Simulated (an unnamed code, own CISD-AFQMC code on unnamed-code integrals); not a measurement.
H4Si2, SMILES `[SiH][SiH3]` (excited triplet) (charge 0, multiplicity 3). This triplet is an excited state, 0.59 eV above the relaxed singlet at the level composite: frozen-core CCSD(T) with HF/cc-pVQZ and the correlation energy extrapolated as X^-3 from cc-pVTZ and cc-pVQZ, plus CCSDT(Q) minus CCSD(T) in cc-pVDZ // PBE0-D3(BJ)/def2-TZVP (unnamed code).

Z-matrix (Å, degrees):
```
Si
H 1 1.4852
H 1 1.4888 2 109.19
H 1 1.4888 2 109.20 3 118.63
Si 1 2.3154 2 106.90 3 -120.69
H 5 1.4920 1 122.42 2 -179.88
```
Charge 0, spin multiplicity 3.

Frozen-core energies in cc-pVDZ from the unnamed code at a geometry from PBE0-D3(BJ)/def2-TZVP; the HF reference has <S^2> = 2.01 and the T1 diagnostic is 0.016.

```tsv
level	energy (Ha)
HF	-580.11853
MP2	-580.28912
CCSD	-580.33249
CCSD(T)	-580.33785
```

Task: Estimate the energies of CCSDT, phaseless AFQMC, CISD trial (own CISD-AFQMC code on the unnamed code integrals; ±0.16 mHa) and CCSDT(Q), and give each level's difference from CCSDT(Q).

Result: 
| level | energy (Ha) | difference from CCSDT(Q) (mHa) |
|---|---|---|
| MP2 | -580.28912 | 50.18 |
| CCSD | -580.33249 | 6.81 |
| CCSD(T) | -580.33785 | 1.45 |
| CCSDT | -580.33908 | 0.22 |
| phaseless AFQMC, CISD trial (own CISD-AFQMC code on the unnamed code integrals; ±0.16 mHa) | -580.33934 | -0.04 |
| CCSDT(Q) | -580.33930 | 0.00 |
